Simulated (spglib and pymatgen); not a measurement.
Space group P6₃/mmc (No. 194); a = b = 5.9963 Å, c = 4.8071 Å, α = β = 90.00°, γ = 120.00°

| atom | site | symmetry | x | y | z |
|---|---|---|---|---|---|
| Cd | 6h | mm2 | 0.1710 | 0.3419 | 0.2500 |
| Pt | 2d | -6m2 | 0.6667 | 0.3333 | 0.2500 |

**Question.** Describe the stacking of atomic layers parallel to (101) and the surface mesh of an ideal cut.

**Answer.** Surface mesh 5.996 Å × 7.685 Å, angle 113.0°, area 42.43 Å². The stacking repeats (up to a lateral shift) every 3.528 Å. Layers (atoms within 0.1 Å grouped), per mesh:

```csv
layer,height (Å),atoms,gap to next (Å)
1,0.00,Cd2,0.56
2,0.56,Cd2,1.18
3,1.73,Cd Pt,0.62
4,2.35,Pt Cd,1.18
```

Coordinates from mp-1183654 of the Materials Project (computed, not measured). Analysis: spglib and pymatgen, 0.01 Å.
